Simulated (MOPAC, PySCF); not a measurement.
C3H4O2, SMILES `C(=C/O)/C=O` (O–C–C–C torsion 0°, C–C–O–H torsion 0°), neutral singlet in the gas phase. 

Z-matrix (Å, degrees):
```
C
C 1 1.3612
O 2 1.3157 1 123.89
H 3 1.0029 2 106.07 1 0.00
H 1 1.0793 2 120.18 3 -180.00
H 2 1.0852 3 113.65 4 180.00
C 1 1.4333 5 120.38 2 -179.99
O 7 1.2369 1 123.48 5 -180.00
H 7 1.1018 8 119.00 4 179.99
```
Charge 0, multiplicity 1.

All levels are single points at this geometry (B3LYP-D3(BJ)/def2-TZVP); Pople sets use spherical d functions. Orbital energies aren't observables, and empty levels follow the basis.

B3LYP-D3(BJ)/def2-TZVP in PySCF gives dipole (D) = 2.69.

Problem. Estimate the dipole (D) from each of these levels: SVWN5/6-31G* in PySCF; AM1 in MOPAC; PM3 in MOPAC; PM6 in MOPAC; PM7 in MOPAC.

Solution. 
| level | dipole (D) |
|---|---|
| SVWN5/6-31G* in PySCF | 2.42 |
| AM1 in MOPAC | 2.42 |
| PM3 in MOPAC | 2.30 |
| PM6 in MOPAC | 2.89 |
| PM7 in MOPAC | 2.85 |
